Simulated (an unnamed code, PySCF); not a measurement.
H2BO, SMILES `B[O+]` (excited triplet) (charge 1, multiplicity 3). This triplet is an excited state, 2.14 eV above the relaxed singlet at the level B3LYP-D3(BJ)/def2-TZVP (PySCF).

Z-matrix (Å, degrees):
```
B
O 1 1.3814
H 1 1.2309 2 122.68
H 1 1.2309 3 114.65 2 -180.00
```
Charge +1, spin multiplicity 3.

Question: Give the natural occupations of the active orbitals, the CASSCF energy and the corrected energy for frozen-core fic-MRCISD+Q@CASSCF(8e,9o)/cc-pVTZ // B3LYP-D3(BJ)/def2-TZVP run with the unnamed code.

Answer: 
The natural occupations comes out as 1.98, 1.97, 1.96, 1.01, 0.99, 0.03, 0.02, 0.02, 0.01, the CASSCF energy is -100.3821 Ha and the corrected energy comes out as -100.5963 Ha. The weight of the reference is 0.949.
